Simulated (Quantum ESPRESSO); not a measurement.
# Worked example: self-consistent single point of a sheet of SnO (4 atoms in the cell) in Quantum ESPRESSO

Level of theory: PBE, PseudoDojo standard norm-conserving (PBE) pseudopotentials (plane waves; Quantum ESPRESSO 7.5).

Input as run:

```fortran
&CONTROL
   calculation = 'scf',
   prefix = 'run',
   outdir = './out',
   pseudo_dir = './',
   tprnfor = .true.,
   tstress = .true.,
/
&SYSTEM
   ibrav = 0,
   celldm(1) = 7.1517535563,
   nat = 4,
   ntyp = 2,
   ecutwfc = 85,
   occupations = 'smearing',
   smearing = 'cold',
   degauss = 0.019992,
/
&ELECTRONS
   conv_thr = 1.0d-10,
   mixing_beta = 0.3,
/
ATOMIC_SPECIES
Sn   118.7100  Sn.upf
O     15.9990  O.upf
ATOMIC_POSITIONS {crystal}
Sn    0.5000000000    0.0000000000    0.5685760000
Sn    0.0000000000    0.5000000000    0.4314240000
O     0.0000000000    0.0000000000    0.5000000000
O     0.5000000000    0.5000000000    0.5000000000
K_POINTS {automatic}
5 5 1  0 0 0
CELL_PARAMETERS {alat}
   1.0000000000     0.0000000000     0.0000000000
   0.0000000000     1.0000000000     0.0000000000
   0.0000000000     0.0000000000     4.2872667652
```

Log, with long lists cut:

```
     Message from routine setup:
     using ibrav=0 with symmetry is DISCOURAGED, use correct ibrav instead
     G-vector sticks info
     --------------------
     sticks:   dense  smooth     PW     G-vecs:    dense   smooth      PW
     Sum        1369    1369    385               165875   165875   24239

     bravais-lattice index     =            0
     lattice parameter (alat)  =       7.1518  a.u.
     unit-cell volume          =    1568.2602 (a.u.)^3
     number of atoms/cell      =            4
     number of atomic types    =            2
     number of electrons       =        40.00
     number of Kohn-Sham states=           24
     kinetic-energy cutoff     =      85.0000  Ry
     charge density cutoff     =     340.0000  Ry
     scf convergence threshold =      1.0E-10
     mixing beta               =       0.3000
     number of iterations used =            8  plain     mixing
     Exchange-correlation= PBE
                           (   1   4   3   4   0   0   0)

     crystal axes: (cart. coord. in units of alat)
               a(1) = (   1.000000   0.000000   0.000000 )
               a(2) = (   0.000000   1.000000   0.000000 )
               a(3) = (   0.000000   0.000000   4.287267 )

     reciprocal axes: (cart. coord. in units 2 pi/alat)
               b(1) = (  1.000000  0.000000  0.000000 )
               b(2) = (  0.000000  1.000000  0.000000 )
               b(3) = (  0.000000  0.000000  0.233249 )

     ./Sn.upf
     Pseudo is Norm-conserving + core correction, Zval = 14.0
     Using radial grid of 1640 points,  8 beta functions with:

     ./O.upf
     Pseudo is Norm-conserving + core correction, Zval =  6.0
     Using radial grid of  936 points,  5 beta functions with:

     atomic species   valence    mass     pseudopotential
     Sn               14.00   118.71000     Sn( 1.00)
     O                 6.00    15.99900     O ( 1.00)

     16 Sym. Ops., with inversion, found ( 8 have fractional translation)

   Cartesian axes

     site n.     atom                  positions (alat units)
         1        Sn     tau(   1) = (   0.5000000   0.0000000   2.4376370  )
         2        Sn     tau(   2) = (   0.0000000   0.5000000   1.8496298  )
         3        O      tau(   3) = (   0.0000000   0.0000000   2.1436334  )
         4        O      tau(   4) = (   0.5000000   0.5000000   2.1436334  )

     number of k points=     6  Marzari-Vanderbilt smearing, width (Ry)=  0.0200
                       cart. coord. in units 2pi/alat
        k(    1) = (   0.0000000   0.0000000   0.0000000), wk =   0.0800000
        k(    2) = (   0.0000000   0.2000000   0.0000000), wk =   0.3200000
        k(    3) = (   0.0000000   0.4000000   0.0000000), wk =   0.3200000
        k(    4) = (   0.2000000   0.2000000   0.0000000), wk =   0.3200000
        k(    5) = (   0.2000000   0.4000000   0.0000000), wk =   0.6400000
        k(    6) = (   0.4000000   0.4000000   0.0000000), wk =   0.3200000

     Dense  grid:   165875 G-vectors     FFT dimensions: (  48,  48, 180)

     Initial potential from superposition of free atoms

     starting charge      39.9969, renormalised to      40.0000

     negative rho (up, down):  9.614E-06 0.000E+00

     Self-consistent Calculation

     iteration #  1     ecut=    85.00 Ry     beta= 0.30
     Davidson diagonalization with overlap
     ethr =  1.00E-02,  avg # of iterations =  2.5

     total energy              =    -381.29760780 Ry
     estimated scf accuracy    <       1.17461867 Ry

     iteration #  2     ecut=    85.00 Ry     beta= 0.30
     Davidson diagonalization with overlap
     ethr =  2.94E-03,  avg # of iterations =  2.0

     total energy              =    -381.52426693 Ry
     estimated scf accuracy    <       0.05788101 Ry

     iteration #  3     ecut=    85.00 Ry     beta= 0.30
     Davidson diagonalization with overlap
     ethr =  1.45E-04,  avg # of iterations =  4.2

     total energy              =    -381.52712473 Ry
     estimated scf accuracy    <       0.01668168 Ry

   [... 9 blocks of this kind left out ...]

     iteration # 13     ecut=    85.00 Ry     beta= 0.30
     Davidson diagonalization with overlap
     ethr =  7.49E-12,  avg # of iterations =  2.3

     total energy              =    -381.52851145 Ry
     estimated scf accuracy    <          5.2E-10 Ry

     iteration # 14     ecut=    85.00 Ry     beta= 0.30
     Davidson diagonalization with overlap
     ethr =  1.30E-12,  avg # of iterations =  2.3

     End of self-consistent calculation

          k = 0.0000 0.0000 0.0000 ( 20765 PWs)   bands (ev):

   -21.9275 -21.3897 -21.3840 -21.3840 -21.3333 -21.3287 -21.3149 -21.2830
   -21.2690 -21.2690 -20.3600 -17.4803  -8.2305  -6.3809  -6.3809  -4.6371
    -3.5232  -3.3001  -3.3001  -1.0863   1.8604   2.0525   4.6852   4.6854

          k = 0.0000 0.2000 0.0000 ( 20781 PWs)   bands (ev):

   -21.9107 -21.5057 -21.3844 -21.3736 -21.3602 -21.3476 -21.3127 -21.2816
   -21.2659 -21.2627 -19.9739 -17.6932  -8.1847  -6.2985  -6.1257  -5.4803
    -3.8669  -3.6468  -2.9126  -1.0435   2.6659   2.8917   3.3930   4.7463

   [... 4 blocks of this kind left out ...]

     the Fermi energy is     0.5013 ev

!    total energy              =    -381.52851145 Ry
     estimated scf accuracy    <          2.8E-11 Ry
     smearing contrib. (-TS)   =       0.00000000 Ry
     internal energy E=F+TS    =    -381.52851145 Ry

     The total energy is F=E-TS. E is the sum of the following terms:
     one-electron contribution =   -1338.02632521 Ry
     hartree contribution      =     682.33092493 Ry
     xc contribution           =    -105.20132387 Ry
     ewald contribution        =     379.36821269 Ry

     convergence has been achieved in  14 iterations

     Forces acting on atoms (cartesian axes, Ry/au):

     atom    1 type  1   force =     0.00000000    0.00000000    0.06168537
     atom    2 type  1   force =     0.00000000    0.00000000   -0.06168537
     atom    3 type  2   force =     0.00000000    0.00000000    0.00000000
     atom    4 type  2   force =     0.00000000    0.00000000    0.00000000

     Total force =     0.087236     Total SCF correction =     0.000027

          total   stress  (Ry/bohr**3)                   (kbar)     P=       23.77
   0.00015988   0.00000000   0.00000000           23.52        0.00        0.00
   0.00000000   0.00015988   0.00000000            0.00       23.52        0.00
   0.00000000   0.00000000   0.00016499            0.00        0.00       24.27

   JOB DONE.
```

The run converged in 14 iterations.

The starting cell was generated: these elements placed on a structure prototype, without a prior relaxation; it need not be a known phase or ordering of this composition. Its lattice was rescaled in the plane by a random factor within 2.5 % of one. Forces in this geometry exceed 1 eV/Å.

Cost on one core of a shared machine: roughly 80 s.
